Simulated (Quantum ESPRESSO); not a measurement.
# Convergence study of the k-point mesh for MgSe (P3m1, 4 atoms in the cell)

```
CELL_PARAMETERS angstrom
      4.23413     0.00000     0.00000
     -2.11707     3.66687     0.00000
      0.00000     0.00000     6.83717
ATOMIC_POSITIONS crystal
  Mg 0.66667 0.33333 0.50562
  Mg 0.33333 0.66667 0.99831
  Se 0.66667 0.33333 0.87669
  Se 0.33333 0.66667 0.37669
```

Method of the run: LDA (PZ), GBRV 1.5 ultrasoft (LDA) pseudopotentials (plane waves; Quantum ESPRESSO 7.5).

Base settings: ecutwfc = 40 Ry; ecutrho = 200 Ry; occupations = fixed; potentials = {Mg: mg_lda_v1.4.uspp.F.UPF, Se: se_lda_v1.uspp.F.UPF}; K_POINTS = automatic 3 3 2 0 0 0; nbnd = 22; conv_thr = 1e-10 Ry.

The second cell is the first with its lattice scaled by 0.98.

Only quantities that move along the ladder and can be compared are tabulated.

The count of work is k-points × plane waves × bands × iterations; it is no time. 

The starting cell comes from a database of computed structures (which also holds hypothetical and non-ambient phases and stackings), without a prior relaxation at this level. Its lattice was rescaled by up to half a per cent. One atom was moved a little off its site on purpose.

```csv
K_POINTS,free energy less the last step's (meV/atom),energy of the compressed cell less the first (meV/atom),pressure (GPa),largest difference of a force vector from the last step's (eV/Å),gap on the mesh (eV),count of work / last
automatic 2 2 1 0 0 0,183.34,3.46,-1.12,0.019,2.302,0.0051
automatic 2 2 2 0 0 0,209.26,7.98,-0.68,0.029,2.286,0.010
automatic 3 3 2 0 0 0,32.05,-4.32,-1.88,0.007,2.352,0.015
automatic 4 4 2 0 0 0,6.28,-6.60,-2.09,0.001,2.368,0.020
automatic 4 4 3 0 0 0,6.00,-6.47,-2.08,0.002,2.368,0.023
automatic 5 5 3 0 0 0,1.48,-6.92,-2.12,0.000,2.372,0.031
automatic 6 6 3 0 0 0,0.54,-7.01,-2.13,0.000,2.373,0.044
automatic 6 6 4 0 0 0,0.30,-7.04,-2.13,0.000,2.374,0.062
automatic 7 7 4 0 0 0,0.08,-7.06,-2.13,0.000,2.374,0.072
automatic 8 8 4 0 0 0,0.03,-7.07,-2.13,0.000,2.374,0.090
automatic 9 9 5 0 0 0,0.01,-7.06,-2.13,0.000,2.374,0.13
automatic 10 10 5 0 0 0,0.00,-7.06,-2.13,0.000,2.374,0.15
automatic 11 11 6 0 0 0,0.00,-7.06,-2.13,0.000,2.374,0.22
automatic 12 12 6 0 0 0,0.00,-7.06,-2.13,0.000,2.374,0.26
automatic 14 14 8 0 0 0,0.00,-7.06,-2.13,0.000,2.374,0.43
automatic 18 18 10 0 0 0,0.00,-7.06,-2.13,0.000,2.374,0.85
automatic 19 19 11 0 0 0,0.00,-7.06,-2.13,0.000,2.374,1.0
```

Coarsest K_POINTS that holds the pressure within 0.05 GPa of the last step, with all finer ones: automatic 5 5 3 0 0 0, at 0.031 of the last step's count of work; the step before is off by 0.06 GPa.

Coarsest K_POINTS that holds the forces within 0.01 eV/Å of the last step, with all finer ones: automatic 3 3 2 0 0 0, at 0.015 of the last step's count of work; the step before is off by 0.029 eV/Å.

Coarsest K_POINTS that holds the energy of the compressed cell less the first within 2 meV/atom of the last step, with all finer ones: automatic 4 4 2 0 0 0, at 0.020 of the last step's count of work; the step before is off by 2.7 meV/atom.

The energy difference between the two cells stays within 1 meV/atom of the last step's from automatic 4 4 2 0 0 0 on, the total only from automatic 6 6 3 0 0 0 on: much of the error is common to both cells and cancels.

Two neighbours can agree and both be off: automatic 4 4 2 0 0 0 and automatic 4 4 3 0 0 0 differ by 0.28 meV/atom in the free energy, yet lie about 6.0 meV/atom from the last step.
